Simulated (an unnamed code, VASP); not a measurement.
# Cross-check of Ta3H2N2O2 between VASP and the unnamed code

One calculation is typed for both programs; each brings its own data sets. How far apart do they land? Of the first pair: The structure shown is the start of the unnamed-code relaxation below; VASP solves that cell, so the two are compared at the walk's first step.

Method: plane waves, with VASP 6.6.1 beside it; LDA, in the unnamed code.

## Step 1: The starting structure

The cell holds 9 atoms: 2 H, 2 O, 3 Ta and 2 N. Cell: a = 3.120 Å, b = 3.120 Å, c = 24.260 Å, α = 90.0°, β = 90.0°, γ = 120.0°. It derives from Ta3N2. Kind MXene sheet; termination OH; lattice typed, then relaxed in the plane. Vacuum lies along c.

As a file:

```
H O Ta N
1.0
     3.12000    0.00000    0.00000
    -1.56000    2.70200    0.00000
     0.00000    0.00000   24.26000
H O Ta N
2 2 3 2
Direct
  0.66667 0.33333 0.69085
  0.66667 0.33333 0.30915
  0.66667 0.33333 0.65045
  0.66667 0.33333 0.34955
  0.33333 0.66667 0.59893
  0.66667 0.33333 0.50000
  0.00000 0.00000 0.40107
  0.00000 0.00000 0.54946
  0.33333 0.66667 0.45054
```

## Step 2: unnamed code: relaxation, LDA

The unnamed code runs on its default PAW (the set named soft_2) files.

The two programs are compared at the cell with which this relaxation starts, whose forces are those of its first step.

Input file input.yaml:

```yaml
crystal:
  lattice:
    - [3.12, 0.0, 0.0]
    - [-1.56, 2.7019992598, 0.0]
    - [0.0, 0.0, 24.26]
  atoms:
    - { symbol: H, position: [0.666666667, 0.333333333, 0.690849134] }
    - { symbol: O, position: [0.666666667, 0.333333333, 0.650453421] }
    - { symbol: Ta, position: [0.333333333, 0.666666667, 0.598928277], spin: 0.6 }
    - { symbol: "N", position: [0.0, 0.0, 0.549464138] }
    - { symbol: Ta, position: [0.666666667, 0.333333333, 0.5], spin: 0.6 }
    - { symbol: "N", position: [0.333333333, 0.666666667, 0.450535862] }
    - { symbol: Ta, position: [0.0, 0.0, 0.401071723], spin: 0.6 }
    - { symbol: O, position: [0.666666667, 0.333333333, 0.349546579] }
    - { symbol: H, position: [0.666666667, 0.333333333, 0.309150866] }
magnetization:
  spin_polarized: true
kpoints:
  mp_grid: { grid: [12, 12, 1] }
scf:
  occupations: { method: fermi_dirac, width: 0.05 }
  n_extra_bands: 9
hamiltonian:
  xc: lda
  pseudopotentials: { kind: paw }
output:
  forces: true
  write_potential: true
  volumetric_format: []
relax:
  f_tol: 0.03
  max_steps: 45
  cell: { fix: [c, alpha, beta] }
```

Launch:

```
$ dft run input.yaml --threads 8 --pin off --max-ram 12288MiB --backend cpu --events-out ev --progress --plain --runs-dir out
```

Numbers of over 12 decimals in the logs are rounded to 6 here.

What it wrote:

```text
Warning: the band count 41 (scf.n_extra_bands) hosts the net moment |M| = 1.8000 μB (N_el = 63) but caps the reachable moment at 2·n_bands − N_el = 19.0000 μB, below the 42 bands that the automatic rule leaves for it — a moment growing past the seed, or the majority channel's smearing tail, pins there with fewer empty majority states than that count leaves; raise or omit scf.n_extra_bands unless the cap is intended
scf.n_extra_bands = 9 over 32 filled bands (N_el = 63.0): the run solves 41 bands
Engine: dft, aarch64-unknown-linux-gnu
Pseudopotentials: kind: paw
Pseudopotential: H, paw, valence charge 1, recommended cutoff 420 eV (normal), H.paw
Pseudopotential: O, paw, valence charge 6, recommended cutoff 420 eV (normal), O.paw
Pseudopotential: Ta, paw, valence charge 13, recommended cutoff 420 eV (normal), Ta.paw
Pseudopotential: N, paw, valence charge 5, recommended cutoff 420 eV (normal), N.paw
Functional definition: SPW92
  exchange = slater_x
  correlation = pw_c
Crystal: 9 atoms, lattice volume = 204.518 Å³
Basis set: ecut = 420 eV, 3969 PW (Γ)
Bands: 41, of which v1, the nominal top of the filled ones, is band 32 counted from 1 (31 counted from 0)
Symmetry: 12 space group operations
Space group: P-3m1 (ITA 164), of the structure as read, at distance tolerance 5.9e-5 Å
Magnetic group: BNS 164.85 (UNI 1315), of the structure as read, at distance tolerance 5.9e-5 Å
k-points: 19 of 144
Non-local potential: H, projectors of the file, l = 0: 2, l = 1: 1
Non-local potential: O, projectors of the file, l = 0: 2, l = 1: 2, l = 2: 1
Non-local potential: Ta, projectors of the file, l = 0: 3, l = 1: 2, l = 2: 2, l = 3: 1
Non-local potential: N, projectors of the file, l = 0: 2, l = 1: 2, l = 2: 1
PAW form: soft (Blöchl's): semilocal exchange-correlation on the pseudo side does not see the compensation charge
PAW frozen core: O, regenerated for the run's functional, and the local potential with it (the file was generated under x = pbe(κ = 0.804, μ = 0.219515), c = pbe(β = 0.066725))
PAW frozen core: Ta, regenerated for the run's functional, and the local potential with it (the file was generated under x = pbe(κ = 0.804, μ = 0.219515), c = pbe(β = 0.066725))
PAW frozen core: N, regenerated for the run's functional, and the local potential with it (the file was generated under x = pbe(κ = 0.804, μ = 0.219515), c = pbe(β = 0.066725))
PAW one-centre angular grid: H, 110 points (default); XC on 64 Gauss nodes
PAW one-centre angular grid: O, 110 points (default); XC on 64 Gauss nodes
PAW one-centre angular grid: Ta, 590 points (default); XC on 64 Gauss nodes
PAW one-centre angular grid: N, 110 points (default); XC on 64 Gauss nodes
Initial density: superposition of atomic densities (neutral atoms: chi_scale 0, normalization atom)
Starting moments: Σ|m| = 1.8 μB on 3 of 9 sites
Initial wavefunctions: pseudopotential atomic-orbital guess
Functional: x = slater, c = lda
SCF iter   1: F=—  HF=-30949.125052 eV  |F-HF|=—  |Δ(HF+E_count)|=         —  Δρ=4.82e-2 (↑4.82e-2 ↓4.64e-2)  dr2=3.14e1  dr2_m=8.18e-2  M=0.578 μB ∫|m|=0.612 μB  β_m=0.30  ethr=3.10e-3  ⟨swp⟩=9.5  Hψ=8291  notcnv=0
Mixer restart at iter 1: flushing history
preconditioner: auto → LDOS  [metal: Δε(μ)=0.061 eV  Ē_g=12.898 eV  σ=0.050 eV  W_gap=0.29  n_scr=16 (ndim 8)  ℏωp=16.2 eV  f_vac=0.546  D(μ)=2.17/eV (n_scr^D=10)]
spin=Collinear: LDOS preconditioning applied to the charge; magnetization (m = ρ↑ − ρ↓) channel mixes plain (no charge-response kernel on spin).
SCF iter   2: F=—  HF=-30943.578686 eV  |F-HF|=—  |Δ(HF+E_count)|=    5.55e0  Δρ=2.60e-2 (↑2.60e-2 ↓2.40e-2)  dr2=7.50e0  dr2_m=5.44e-2  M=0.426 μB ∫|m|=0.478 μB  β_m=0.42  ethr=3.10e-3  ⟨swp⟩=4.3  Hψ=3367  notcnv=0  defer=56
SCF iter   3: F=—  HF=-30942.494725 eV  |F-HF|=—  |Δ(HF+E_count)|=    1.08e0  Δρ=1.07e-2 (↑1.07e-2 ↓7.66e-3)  dr2=6.97e0  dr2_m=1.63e-2  M=0.236 μB ∫|m|=0.306 μB  β_m=0.58  ethr=3.10e-3  ⟨swp⟩=6.9  Hψ=4355  notcnv=0  defer=53
SCF iter   4: F=—  HF=-30942.036090 eV  |F-HF|=—  |Δ(HF+E_count)|=   4.59e-1  Δρ=5.80e-3 (↑5.80e-3 ↓5.26e-3)  dr2=5.27e-1  dr2_m=6.10e-3  M=0.203 μB ∫|m|=0.237 μB  β_m=0.64  ethr=3.10e-3  ⟨swp⟩=5.0  Hψ=2723  notcnv=0  defer=37
SCF iter   5: F=—  HF=-30942.007576 eV  |F-HF|=—  |Δ(HF+E_count)|=   2.85e-2  Δρ=1.86e-3 (↑1.86e-3 ↓1.55e-3)  dr2=1.57e-2  dr2_m=2.15e-3  M=0.122 μB ∫|m|=0.143 μB  β_m=0.69  ethr=8.37e-4  ⟨swp⟩=4.1  Hψ=2448  notcnv=0  defer=36
SCF iter   6: F=—  HF=-30942.016391 eV  |F-HF|=—  |Δ(HF+E_count)|=         —  Δρ=1.04e-3 (↑8.45e-4 ↓1.04e-3)  dr2=1.13e-2  dr2_m=1.41e-3  M=0.013 μB ∫|m|=0.027 μB  β_m=0.69  ethr=2.50e-5  ⟨swp⟩=2.4  Hψ=2393  notcnv=0  defer=35
[...]
SCF iter   5: F=-30942.184423 eV  HF=-30942.184423 eV  |F-HF|=7.64e-11  |Δ(HF+E_count)|=  3.27e-11  Δρ=2.23e-8 (↑2.14e-8 ↓2.23e-8)  dr2=2.30e-11  dr2_m=2.94e-15  M=0.000 μB ∫|m|=0.000 μB  ethr=1.00e-12  ⟨swp⟩=9.3  Hψ=9097  notcnv=0
the starting moments were not kept: the SCF closed with an absolute magnetisation of 4.2e-8 μB, where they sum to 1.8 μB in size (3 sites). That is at most 0.1 of that sum. Measured as dr2_m measures the in/out step, that magnetisation stands 2.9e-16 eV from none, at or under the dr2_threshold of 9.0e-11 eV: it is no larger than a step whose dr2_m would equal this threshold.
SCF 8 converged in 5 iterations: F = -30942.184423 eV  dr2 = 2.30e-11
relax step   8: F+E_penalty+E_count = -30942.18442289 eV  Δ(F+E_penalty+E_count) = +8.196e-4 eV  max|allowed force component| = 5.093e-3 eV/Å  Δτ_max = 0.0000 Å  P = -0.028 GPa  Ω = 193.961 Å³  fix = [c, alpha, beta]  reactions: c -0.028 GPa  stress off target by 2.82e-2 GPa on what of the cell is left free  SCF on the basis re-selected at this cell (its energy is not comparable with the rows above)  (5 SCF iters)
basis re-selected at this cell: Δ(F+E_penalty+E_count) = +8.196e-4 eV, ΔP = -0.003 GPa vs the last step (what re-selecting the basis moved, of the pressure what is left beyond the Pulay correction that the steps carried, after the strain that the cell walked since its last selection, with what the two solves' SCF thresholds leave and, on support functions, any second-order correction that the steps lacked; it is no m [...]
WARN: The output density's exchange-correlation potential varies sharply where the density is thin. Do not read a vacuum level from v_tot or v_xc, or from such a field of the output density. On a cell that repeats whose density bears no net charge and no dipole along the vacuum's axis use v_es (v_loc + v_h of the components); under efield.dipole_correction with no amplitude use v_es + v_field, which holds any externa [...]
SCF converged after 5 iterations
Magnetization: 0.0000 μB (31.5000 up, 31.5000 down)
Absolute magnetization: 0.0000 μB (∫|ρ↑−ρ↓|, with the PAW one-centre terms)
Spin contamination: 0.0000 ħ² per cell (⟨S²⟩ above its minimum at these occupations)
Per-site moments (μB) at R_I (Å): [(-4.131008282911944e-10, 0.410076), (4.115204775152991e-9, 0.410076), (-1.976537825486528e-9, 0.887003), (-5.3001315267147e-10, 0.880866), (9.717442841660898e-10, 0.880866), (-5.30013023551754e-10, 0.880866), (-1.976537660417887e-9, 0.887003), (4.115204756195037e-9, 0.410076), (-4.1310074211494536e-10, 0.410076)]
Free energy (F): -30942.184423 eV
Harris-Foulkes:  -30942.184423 eV  (|F-HF|=7.64e-11)
Internal energy: -30942.157421 eV  (E = F + TS)
E sigma→0 (E₀):  -30942.170922 eV
Entropy (-TS):   -0.027002 eV (-3.000 meV/atom)
Fermi energy:    5.838142 eV
--- Per-component energies (eV) ---
  E_band       = -1054.863524
  E_kinetic    = 1754.693027
  E_local      = -76547.859209  (includes V_loc(G=0)·N_el)
  E_nonlocal   = 259.866171
  E_hartree    = 37465.472552
  E_xc         = -935.987621
  E_vxc        = -978.709885  (∫ρ·V_xc dr)
  E_paw        = -24981.808211  (= ΣΔE_a)
  E_vpaw       = -473.800611  (= ΣTr[D̂ρ^β])
  E_aug_tail   = 0.003432  (compensation charges beyond the density's cutoff)
  E_ewald      = 32042.331798
  E_core_change = 1.130639  (= ΣΔE_core)
  E_smearing   = -0.027002  (= −TS)
  E_closure    = 0.000000  (closes the sum)
  Σ components = -30942.184423   (vs F -30942.184423, Δ=0.00e0)
--- Forces (eV/Å), atoms counted from 1 ---
  atom   1  H     -0.00000000    -0.00000000     0.00062512
  atom   2  O      0.00000000    -0.00000000    -0.00288048
  atom   3  Ta     0.00000000    -0.00000000    -0.00509274
  atom   4  N     -0.00000000    -0.00000000     0.00444876
  atom   5  Ta     0.00000000     0.00000000     0.00000000
  atom   6  N      0.00000000     0.00000000    -0.00444876
  atom   7  Ta    -0.00000000     0.00000000     0.00509274
  atom   8  O      0.00000000     0.00000000     0.00288048
  atom   9  H     -0.00000000     0.00000000    -0.00062512
  max |Σ_I F_I| component: 2.11e-17 eV/Å
--- Stress (GPa, compression-positive) ---
       -0.028240       0.000000      -0.000000
        0.000000      -0.028240       0.000000
       -0.000000       0.000000      -0.028477
  P = ⅓ Tr σ = -0.0283 GPa (-0.283 kbar)
--- Band table (eV; the first three rows and the last of 38) ---
  k-point 0 ↑: bands = [... 28 lower, 3.5111, 3.9951, 3.9951, 4.8836, 5.4470, 5.5436, 5.6921, 5.6921, ... 5 higher]
  k-point 1 ↑: bands = [... 28 lower, 3.4670, 3.8287, 4.2271, 5.1662, 5.2745, 5.6355, 5.6937, 5.8588, ... 5 higher]
  k-point 2 ↑: bands = [... 28 lower, 2.7288, 4.2851, 4.7342, 4.8202, 5.4016, 6.0918, 6.2652, 6.3091, ... 5 higher]
  k-point 18 ↓: bands = [... 28 lower, 4.8901, 5.2362, 5.2362, 5.8997, 6.7000, 6.7000, 7.9743, 8.2938, ... 5 higher]
--- Relaxed structure (6 steps of the walk, 6 accepted, 2 SCFs on fresh bases) ---
  F+E_penalty+E_count = -30942.18442289 eV   max|allowed force component| = 5.093e-3 eV/Å   (the final SCF, on the basis selected at the relaxed cell)
  cell:  # Å, volume = 193.9610 Å³
    - [3.038410, 0, 0]
    - [-1.519205, 2.631341, 0]
    - [0, 0, 24.26]
  atoms:
    - { symbol: H, position: [0.666667, 0.333333, 0.698153] }
    - { symbol: O, position: [0.666667, 0.333333, 0.657175] }
    - { symbol: Ta, position: [0.333333, 0.666667, 0.601454] }
    - { symbol: N, position: [1.1727358239249412e-17, 8.223874253144246e-18, 0.550193] }
    - { symbol: Ta, position: [0.666667, 0.333333, 0.5] }
    - { symbol: N, position: [0.333333, 0.666667, 0.449807] }
    - { symbol: Ta, position: [9.854211660710119e-18, 8.223874253131965e-18, 0.398546] }
    - { symbol: O, position: [0.666667, 0.333333, 0.342825] }
    - { symbol: H, position: [0.666667, 0.333333, 0.301847] }
```

It took 41 s on 8 threads of Arm Neoverse N1, shared host; peak memory 0.92 GiB.

Reading the cycles: dr2 is the Hartree energy of the density residual (eV), the measure of convergence; HF is the Harris–Foulkes estimate of the energy, which meets the free energy F at convergence.

(Continued in part 2 of 2.)

[Lines on the potential files, build, host, timing and source positions are cut from VASP's logs without a mark.]

[Logs are printed without paths, hosts, clocks, repeated set-up lines and the standing remarks that a program may print on its own settings, such as how far it seeks lower states.]

[Hosts, paths, dates, database ids (printed as entryN), source tags and the programs' standing remarks are cut or masked in the printed files.]

[VASP runs that did not converge can be left out without a line of their own.]
